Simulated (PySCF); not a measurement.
PySCF input for C2H2, SMILES [C]=C (connectivity only; charge and spin as stated), neutral, multiplicity 1, KT2/pcSseg-2. Geometry: PBE0-D3(BJ)/def2-TZVPD. The isomer is the one that the SMILES or the coordinates give; other isomers of the formula were not compared.

```python
import numpy as np
from pyscf import gto, scf, dft
from pyscf.prop.nmr import rks as nmr

mol = gto.M(
    atom='''
    C     0.00000000    0.00000000   -0.47469812
    C     0.00000000    0.00000000    0.81579055
    H     0.00000000   -0.94009642   -1.02327729
    H     0.00000000    0.94009642   -1.02327729
    ''',
    basis='pcSseg-2',
    charge=0,
    spin=0,
    max_memory=1600,
    verbose=3,
)
mf = dft.RKS(mol, xc='kt2')
mf.grids.level = 3
mf.conv_tol = 1e-10
mf.max_cycle = 100
mf.kernel()
n = nmr.NMR(mf)
n.verbose = 2
n.max_cycle_cphf = 60
sigma = n.kernel()
print('atom   isotropic/ppm   span/ppm')
for i, s in enumerate(sigma):
    w = np.linalg.eigvalsh((s + s.T) / 2)
    print(f'{mol.atom_symbol(i):2s}{i + 1:3d} {w.mean():14.3f} {w[2] - w[0]:11.3f}')
```

It prints:

```
converged SCF energy = -78.6744307726731
atom   isotropic/ppm   span/ppm
C   1         91.761     279.947
C   2       -338.415     681.130
H   3         26.123       8.095
H   4         26.123       8.095
```

The run converged.

Cost: about 6 core-seconds (a rough figure).
